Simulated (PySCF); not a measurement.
Gas-phase reaction: GaCl3 + Ga2O ⇌ 3 GaCl + O

Method: PySCF energies (xtb for GFN2) plus ideal-gas RRHO corrections (1 bar). † marks an energy on the PBE0/def2-TZVP geometry and frequencies; other levels use their own. CCSD(T) freezes the core. Open shells (unrestricted): O (multiplicity 3); the rest are closed-shell singlets. GFN2 has no spin-polarisation term. Spin-orbit splitting is ignored; it lowers the true energy and changes the entropy of O. B3LYP is the form with VWN-RPA correlation. Ga: all electrons, no relativistic terms. CCSD(T) isn't extrapolated to the basis-set limit.

| level | ΔH°(298 K), kJ |
|---|---|
| B3LYP/def2-TZVP† | ? |
| BLYP/def2-TZVP† | 527 |
| CCSD(T)/def2-TZVPP† | 583 |
| GFN2-xTB | 950 |
| PBE0/def2-TZVP | 558 |
| ωB97M-V/def2-TZVP† | ? |
| ωB97X-V/def2-TZVP† | ? |

Complete the blanks.


- B3LYP/def2-TZVP†, ΔH°(298 K), kJ: 528
- ωB97M-V/def2-TZVP†, ΔH°(298 K), kJ: 570
- ωB97X-V/def2-TZVP†, ΔH°(298 K), kJ: 589
